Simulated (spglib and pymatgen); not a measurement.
```
CELL_PARAMETERS angstrom
      4.92187     0.00000     0.00000
      0.00000     4.92187     0.00000
      0.00000     0.00000     4.92187
ATOMIC_POSITIONS crystal
  Ga 0.09298 0.09298 0.09298
  Ga 0.40702 0.90702 0.59298
  Ga 0.59298 0.40702 0.90702
  Ga 0.90702 0.59298 0.40702
  Pt 0.39943 0.39943 0.39943
  Pt 0.10057 0.60057 0.89943
  Pt 0.89943 0.10057 0.60057
  Pt 0.60057 0.89943 0.10057
```

Question: Give it as an XYZ file.

Answer: 
```xyz
8
Lattice="4.9219 0.0000 0.0000 0.0000 4.9219 0.0000 0.0000 0.0000 4.9219" Properties=species:S:1:pos:R:3 pbc="T T T"
Ga     0.4576     0.4576     0.4576
Ga     2.0033     4.4642     2.9186
Ga     2.9186     2.0033     4.4642
Ga     4.4642     2.9186     2.0033
Pt     1.9659     1.9659     1.9659
Pt     0.4950     2.9559     4.4269
Pt     4.4269     0.4950     2.9559
Pt     2.9559     4.4269     0.4950
```

The structure is the DFT-relaxed one (GGA, GGA+U or r2SCAN) of Materials Project entry mp-1025551. Analysis: spglib and pymatgen, 0.01 Å.
